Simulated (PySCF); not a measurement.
Ligands exchanged one at a time, Ga N(CH3)2-I. Gas-phase values, no solvent. One relaxed conformer stands for each flexible species; it need not be the lowest. Strings in code marks are SMILES.

Method: PySCF 2.14.0 with ωB97X-D3(BJ)/def2-TZVP // PBE0-D3(BJ)/def2-SVP. Excitations are Tamm–Dancoff values on a coarser integration grid. The basis has no diffuse functions, so Rydberg states are missing or too high.

| species | HOMO–LUMO gap (eV) | T1 excitation (TDA) (eV) | S1–T1 gap (TDA) (eV) |
|---|---|---|---|
| 0 of 3 N(CH3)2 replaced by I (`C[N](C)[Ga]([N](C)C)[N](C)C`) | 10.55 | 5.24 | 0.29 |
| 1 of 3 N(CH3)2 replaced by I | 10.03 | 4.79 | 0.35 |
| 2 of 3 N(CH3)2 replaced by I (`[N](C)(C)[Ga]([I])[I]` (C–N–Ga–I torsion 0°)) | 9.51 | 4.54 | 0.34 |
| 3 of 3 N(CH3)2 replaced by I (`[I][Ga]([I])[I]`) | 9.39 | 4.35 | 0.37 |
